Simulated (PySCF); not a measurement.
Gas-phase reaction: 2 CH3SiHCl2 + SiCl2 + (CH3)2Si = C4H8 (trans-2-butene) + 2 H3SiSiCl3

Energies from PySCF (xtb for GFN2), thermal terms from the rigid-rotor harmonic-oscillator model, ideal gas at 1 bar. † marks an energy on the PBE0/def2-TZVP geometry and frequencies; other levels use their own. 6-31G* has spherical d functions here. All species are closed-shell singlets. B3LYP is the form with VWN-RPA correlation. No R ln 2 is added for the mirror-image form of (CH3)2Si. (CH3)2Si, H3SiSiCl3: computed as isolated molecules; such fragments, hydroxides, amides, oligomers or adducts are transient or little studied in the gas. The harmonic model lacks anharmonicity and excited electronic states, which grow with temperature; levels with a mode under 35 cm⁻¹ are left out. Internal rotation in CH3SiHCl2, (CH3)2Si, C4H8 (trans-2-butene), H3SiSiCl3 is treated as a harmonic vibration of one conformer, which makes the entropy rough.

ΔH° and ΔS° at 298 K: B3LYP/6-31G* -103 kJ, -200 J/K; BLYP/def2-TZVP† -78 kJ, -193 J/K; GFN2-xTB -201 kJ, -178 J/K.

Question: With the heat capacities included, give log10 K (1 bar) at 600, 1000, 1600, 1800, 2000 K from B3LYP/6-31G*, BLYP/def2-TZVP†, GFN2-xTB.

Answer: 
```json
[
 {"T (K)": "600", "B3LYP/6-31G*": "-1.4", "BLYP/def2-TZVP†": "-3.2", "GFN2-xTB": "8.4"},
 {"T (K)": "1000", "B3LYP/6-31G*": "-4.8", "BLYP/def2-TZVP†": "-5.7", "GFN2-xTB": "1.8"},
 {"T (K)": "1600", "B3LYP/6-31G*": "-6.5", "BLYP/def2-TZVP†": "-6.9", "GFN2-xTB": "-1.7"},
 {"T (K)": "1800", "B3LYP/6-31G*": "-6.7", "BLYP/def2-TZVP†": "-7.1", "GFN2-xTB": "-2.4"},
 {"T (K)": "2000", "B3LYP/6-31G*": "-7.0", "BLYP/def2-TZVP†": "-7.3", "GFN2-xTB": "-2.8"}
]
```
